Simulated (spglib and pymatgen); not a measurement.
Simulated powder pattern, Co Kα, λ = 1.79026 Å (kinematic, ideal powder, no thermal factors, no anomalous dispersion; the 14 strongest lines at most, above 1 %, up to 2θ = 90°):

```
2θ (°)  I/Imax (%)
------  ----------
13.76           41
15.77           72
17.69          100
19.17           56
20.10           34
21.08           47
21.70           59
21.84           46
23.16           35
27.73           28
27.83           28
28.54           28
35.34           36
38.38           40
```

Problem. Which structure gives this pattern?
(A) Dy3S2Cl5, Pnma (No. 62), a = 6.8162 Å, b = 21.8145 Å, c = 6.3870 Å, α = β = γ = 90.00°
(B) W3(SeS2)2, P3m1 (No. 156), a = b = 3.2253 Å, c = 28.5095 Å, α = β = 90.00°, γ = 120.00°
(C) WSCl4, P-1 (No. 2), a = 6.6917 Å, b = 7.5780 Å, c = 7.6846 Å, α = 77.33°, β = 82.87°, γ = 78.03°
(D) W3(SeS2)2, P-6m2 (No. 187), a = b = 3.2262 Å, c = 29.1680 Å, α = β = 90.00°, γ = 120.00°

Solution. C, WSCl4, P-1 (No. 2), a = 6.6917 Å, b = 7.5780 Å, c = 7.6846 Å, α = 77.33°, β = 82.87°, γ = 78.03°

Other candidates: W3(SeS2)2, DFT-relaxed, Materials Project mp-1025577; Dy3S2Cl5, DFT-relaxed, Materials Project mp-30157; W3(SeS2)2, DFT-relaxed, Materials Project mp-1025584.

Structure: Materials Project mp-979414, relaxed with DFT. By spglib and pymatgen, symprec 0.01 Å.
